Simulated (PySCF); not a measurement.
Gas-phase reaction: 3 H3SiPH2 + PH3 + 3 N2 → 2 P2 + 3 SiH2(NH2)2

Energies from PySCF, thermal terms from the rigid-rotor harmonic-oscillator model, ideal gas at 1 bar. † marks an energy on the PBE0/def2-TZVP geometry and frequencies; other levels use their own. All species are closed-shell singlets. B3LYP is the form with VWN-RPA correlation. SiH2(NH2)2: computed as isolated molecules; such fragments, hydroxides, amides, oligomers or adducts are transient or little studied in the gas.

```csv
level,"ΔH°(298 K), kJ"
B3LYP/def2-TZVP†,-200
PBE0/def2-QZVP†,-270
PBE0/def2-SVP†,?
PBE0/def2-TZVP,?
r2SCAN/def2-TZVP†,?
ωB97M-V/def2-TZVP†,-217
```

### Question
Complete the blanks.

### Answer

- PBE0/def2-SVP†, ΔH°(298 K), kJ: -178
- PBE0/def2-TZVP, ΔH°(298 K), kJ: -230
- r2SCAN/def2-TZVP†, ΔH°(298 K), kJ: -247
